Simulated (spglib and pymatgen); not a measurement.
# Ba(Sb3Ru)4 in Im-3

Space group Im-3 (No. 204); a = 9.3808 Å, b = 9.3808 Å, c = 9.3808 Å, α = 90.00°, β = 90.00°, γ = 90.00°

| atom | site | symmetry | x | y | z |
|---|---|---|---|---|---|
| Ba | 2a | m-3. | 0.0000 | 0.0000 | 0.0000 |
| Sb | 24g | m.. | 0.0000 | 0.3445 | 0.1599 |
| Ru | 8c | .-3. | 0.2500 | 0.2500 | 0.2500 |

Q: Can this crystal be polar, piezoelectric or chiral, and how many independent tensor components has it?

A: 
```
Property                                                                               Result
------------------------  -------------------------------------------------------------------
Point group                                                                               m-3
Centre of inversion                                                                       yes
Chiral (Sohncke) group                                                                     no
Spontaneous polarisation                                                            forbidden
Dielectric tensor                                       1 independent; non-zero ε11, ε22, ε33
Piezoelectric tensor                                                                 all zero
Elastic tensor            3 independent; non-zero C11, C12, C13, C22, C23, C33, C44, C55, C66
```

(Cartesian frame: a along x, b in the xy plane; Voigt indices.)

Structure: Materials Project mp-9976, relaxed with DFT. Analysis: spglib and pymatgen, 0.01 Å.
